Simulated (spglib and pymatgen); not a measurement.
V2FeS4 structure problem

Consider the following.

```cif
data_FeS4V2
_chemical_formula_sum 'V2 Fe1 S4'
_space_group_name_H-M_alt 'P 1'
_space_group_IT_number 1
_cell_length_a 6.29323
_cell_length_b 6.29323
_cell_length_c 5.83325
_cell_angle_alpha 114.972
_cell_angle_beta 114.972
_cell_angle_gamma 29.454
loop_
_space_group_symop_operation_xyz
  'x, y, z'
loop_
_atom_site_label
_atom_site_type_symbol
_atom_site_fract_x
_atom_site_fract_y
_atom_site_fract_z
_atom_site_occupancy
V1 V 0.25961 0.25961 0.31375 1
V2 V 0.74039 0.74039 0.68625 1
Fe1 Fe 0.00000 0.00000 0.00000 1
S1 S 0.89539 0.89539 0.56286 1
S2 S 0.10461 0.10461 0.43714 1
S3 S 0.36346 0.36346 0.02308 1
S4 S 0.63654 0.63654 0.97692 1
```

Problem. Reduce this cell to its standard setting and name the space group.

Solution. Monoclinic, point group 2/m, Pearson symbol mS14; the primitive cell holds 7 atoms. Sites, in one of the equivalent choices of origin:

Space group C2/m (No. 12); a = 12.1730 Å, b = 3.1996 Å, c = 5.8333 Å, α = γ = 90.00°, β = 115.88°

```tsv
atom	site	symmetry	x	y	z
V	4i	m	0.2596	0.0000	0.3137
Fe	2a	2/m	0.0000	0.0000	0.0000
S	4i	m	0.1046	0.0000	0.4371
S	4i	m	0.3635	0.0000	0.0231
```

The structure is the DFT-relaxed one (GGA, GGA+U or r2SCAN) of Materials Project entry mp-561419. Analysis: spglib and pymatgen, 0.01 Å.
